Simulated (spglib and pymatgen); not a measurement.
Film: CaIn4Ni, Cmcm (No. 63), a = 4.4239 Å, b = 16.6657 Å, c = 7.3133 Å, α = β = γ = 90.00°.

Substrate: InP, F-43m (No. 216), a = b = c = 5.9039 Å, α = β = γ = 90.00°; face (111).

**Question.** Find a small coincidence cell for low-index faces of CaIn4Ni on InP (111), and its misfit.

**Answer.** Several could match; the one computed here: lattice matching after Zur and McGill, cells up to 250 Å², about 3 % in length and 1 % in angle, strain as put on the film; geometry alone, chemistry at the interface ignored.

```csv
film face,film meshes,substrate meshes,area (Å²),side 1 (Å),side 2 (Å),angle (°),strain 1 (%),strain 2 (%)
(100),1,8,120.7,7.23,16.70,90.0,-1.1,+0.2
(010),none,–,–,–,–,–,–,–
(001),none,–,–,–,–,–,–,–
(110),none,–,–,–,–,–,–,–
```

InP: Coordinates from mp-20351 of the Materials Project (computed, not measured).

The structure is the DFT-relaxed one (GGA, GGA+U or r2SCAN) of Materials Project entry mp-672194. Worked out with spglib and pymatgen to 0.01 Å.
